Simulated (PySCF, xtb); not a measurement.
(1-fluorocyclopropyl)methanol (C4H7FO), SMILES C(O)C1(F)CC1. Other conformers were not sampled.

Harmonic wavenumbers (cm⁻¹) from xtb with GFN2-xTB at its own minimum, in rising order: 61, 200, 300, 323, 396, 406, 542, 745, 790, 897, 905, 933, 1009, 1043, 1067, 1072, 1090, 1139, 1150, 1234, 1301, 1337, 1379, 1415, 1455, 1477, 2876, 3000, 3099, 3102, 3108, 3125, 3534.

Task: What does TPSSh-D3(BJ)/def2-SVP (PySCF) give at its own minimum? (Estimate from the structure and the level; the computed values follow.)

Result: 100, 200, 311, 326, 414, 419, 546, 741, 758, 881, 908, 938, 996, 1049, 1055, 1069, 1094, 1175, 1192, 1298, 1354, 1374, 1432, 1437, 1489, 1509, 2982, 3105, 3129, 3134, 3225, 3236, 3763. Paired by order, the mean absolute difference is 39 cm⁻¹ and the zero-point energies are 65.1 and 66.7 kcal/mol.
